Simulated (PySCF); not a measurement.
Gas-phase reaction: 3 C4H6 (butadiene) → 2 C6H6 + 6 H

Computed with PySCF and rigid-rotor harmonic-oscillator thermochemistry at 1 bar. 'Table' is the NASA 1993 thermochemical table (part measured, part estimated). † marks an energy on the PBE0/def2-TZVP geometry and frequencies; other levels use their own. 6-31G* has spherical d functions here. Open shells (unrestricted): H (multiplicity 2); the rest are closed-shell singlets.

r2SCAN/def2-TZVP† gives ΔH°(298 K) = 1084.8 kJ.

Task: What does HF/6-31G* give, and where does the table lie?

Result: HF/6-31G*: 818.4 kJ. Table: 1143.7 kJ.
